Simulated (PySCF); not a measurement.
Gas-phase reaction: 3 SiBr₂ + H₂ → 2 SiHBr₃ + Si

Energies from PySCF (xtb for GFN2), thermal terms from the rigid-rotor harmonic-oscillator model, ideal gas at 1 bar. 'Table' is the NASA 1993 thermochemical table (part measured, part estimated). † marks an energy on the PBE0/def2-TZVP geometry and frequencies; other levels use their own. MP2 and CCSD(T) freeze the core. Open shells (unrestricted): Si (multiplicity 3, electronic degeneracy 9); the rest are closed-shell singlets. GFN2 has no spin-polarisation term. Spin-orbit splitting is ignored; it lowers the true energy and changes the entropy of Si. Br: all electrons, no relativistic terms. MP2 isn't extrapolated to the basis-set limit; its ΔH°(298 K) is -56.6 kJ in def2-SVP and -52.9 kJ in def2-TZVPP. CCSD(T) isn't extrapolated to the basis-set limit; its ΔH°(298 K) is -23.2 kJ in def2-SVP and -26.0 kJ in def2-TZVPP. The harmonic model lacks anharmonicity and excited electronic states, which grow with temperature; levels with a mode under 35 cm⁻¹ are left out. Soft modes under 120 cm⁻¹ make the harmonic entropy rough for SiHBr₃. The table's entry may be an old estimate for SiBr₂, SiHBr₃ (not checked at source).

| level | ΔH°(298 K), kJ | minus table | ΔG°(1400 K), kJ |
|---|---|---|---|
| table | 1.1 | - | 249.4 |
| BLYP/def2-TZVP† | 91.2 | 90.1 | 333.3 |
| CCSD(T)/def2-TZVPP† | -26.0 | -27.1 | 216.1 |
| GFN2-xTB | 36.6 | 35.5 | 268.6 |
| HF/def2-TZVP† | -124.8 | -125.9 | 117.3 |
| M06-2X/def2-TZVP† | 24.7 | 23.6 | 266.8 |
| MP2/def2-SVP† | -56.6 | -57.7 | 185.5 |
| PBE/def2-TZVP† | 45.3 | 44.2 | 287.4 |
| LDA/def2-TZVP† | 26.9 | 25.8 | 269.1 |
| ωB97X-V/def2-TZVP† | -36.9 | -38.0 | 205.2 |
